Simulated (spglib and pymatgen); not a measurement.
Total pair distribution g(r) of the ideal crystal, all pairs weighted alike, broadened by a Gaussian of σ = 0.08 Å:

```
r (Å) | g(r)
      2.0 |  0.00
      2.1 | # 0.07
      2.2 | ######### 1.08
      2.3 | ############################## 3.55
      2.4 | ##################### 2.46
      2.5 | #### 0.42
      2.6 | ### 0.38
      2.7 | ######## 0.99
      2.8 | ############ 1.36
      2.9 | ##### 0.64
      3.0 | ########## 1.20
      3.1 | ###################### 2.58
      3.2 | ###################### 2.59
      3.3 | ############ 1.46
      3.4 | ## 0.23
      3.5 |  0.02
      3.6 | ## 0.21
      3.7 | ####### 0.85
      3.8 | ########## 1.14
      3.9 | ############# 1.59
      4.0 | ########### 1.35
      4.1 | ## 0.28
      4.2 | # 0.14
      4.3 | ####### 0.78
      4.4 | ######### 1.09
      4.5 | ########### 1.34
      4.6 | ################# 1.98
      4.7 | ######### 1.04
      4.8 | #### 0.45
      4.9 | # 0.15
      5.0 | ###### 0.69
      5.1 | ############### 1.73
      5.2 | ######## 0.93
      5.3 | # 0.16
      5.4 | #### 0.45
      5.5 | ######### 1.11
      5.6 | ######### 1.05
      5.7 | ###### 0.71
      5.8 | ################# 1.98
      5.9 | #################### 2.39
      6.0 | ######### 1.11
```

### Question
Which structure gives this pair distribution?
A) Yb(CoGe)6, P6/mmm (No. 191), a = b = 5.0747 Å, c = 7.8296 Å, α = β = 90.00°, γ = 120.00°
B) Yb(AlGe)2, P-3m1 (No. 164), a = b = 4.1861 Å, c = 7.0710 Å, α = β = 90.00°, γ = 120.00°
C) Yb(CoGe)2, I4/mmm (No. 139), a = b = 3.9521 Å, c = 10.2639 Å, α = β = γ = 90.00°
D) YbIn5Co, P4/mmm (No. 123), a = b = 4.5908 Å, c = 7.6075 Å, α = β = γ = 90.00°

### Answer
C, Yb(CoGe)2, I4/mmm (No. 139), a = b = 3.9521 Å, c = 10.2639 Å, α = β = γ = 90.00°

Other candidates: Yb(AlGe)2, DFT-relaxed, Materials Project mp-4041; YbIn5Co, DFT-relaxed, Materials Project mp-20972; Yb(CoGe)6, DFT-relaxed, Materials Project mp-1103535.

The structure is the DFT-relaxed one (GGA, GGA+U or r2SCAN) of Materials Project entry mp-568902. By spglib and pymatgen, symprec 0.01 Å.
